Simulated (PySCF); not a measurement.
Gas-phase reaction: SiO + 2 HCl → SiH₂Cl + ClO

Computed with PySCF (xtb for GFN2) and rigid-rotor harmonic-oscillator thermochemistry at 1 bar. † marks an energy on the PBE0/def2-TZVP geometry and frequencies; other levels use their own. 6-31G* has spherical d functions here. Open shells (unrestricted): SiH₂Cl (multiplicity 2), ClO (multiplicity 2); the rest are closed-shell singlets. GFN2 has no spin-polarisation term. Spin-orbit splitting is ignored; it lowers the true energy and changes the entropy of ClO. B3LYP is the form with VWN-RPA correlation. SiH₂Cl: computed as isolated molecules; such fragments, hydroxides, amides, oligomers or adducts are transient or little studied in the gas.

| level | ΔH°(298 K), kJ |
|---|---|
| B3LYP/6-31G* | 361 |
| B3LYP/def2-TZVP† | [?] |
| BLYP/def2-TZVP† | [?] |
| GFN2-xTB | [?] |
| PBE0/def2-SVP† | 353 |
| r2SCAN/def2-TZVP† | 341 |
| LDA/def2-TZVP† | [?] |
| ωB97M-V/def2-TZVP† | 400 |
| ωB97X-V/def2-TZVP† | 368 |

Q: Some entries are withheld; supply them.

A: 
- B3LYP/def2-TZVP†, ΔH°(298 K), kJ: 377
- BLYP/def2-TZVP†, ΔH°(298 K), kJ: 383
- GFN2-xTB, ΔH°(298 K), kJ: 427
- LDA/def2-TZVP†, ΔH°(298 K), kJ: 365
